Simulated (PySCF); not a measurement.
Gas-phase reaction: 2 C2H5OH + CH3CHO (ethanal) ⇌ C3H4 (propyne) + 3 CH3OH

Computed with PySCF and rigid-rotor harmonic-oscillator thermochemistry at 1 bar. 'Table' is the NASA 1993 thermochemical table (part measured, part estimated). † marks an energy on the PBE0/def2-TZVP geometry and frequencies. All species are closed-shell singlets.

BLYP/def2-TZVP† gives ΔH°(298 K) = 203.9 kJ.

Problem. What does PBE0/def2-QZVP† give, and where does the table lie?

Solution. PBE0/def2-QZVP†: 235.8 kJ. Table: 217.8 kJ.
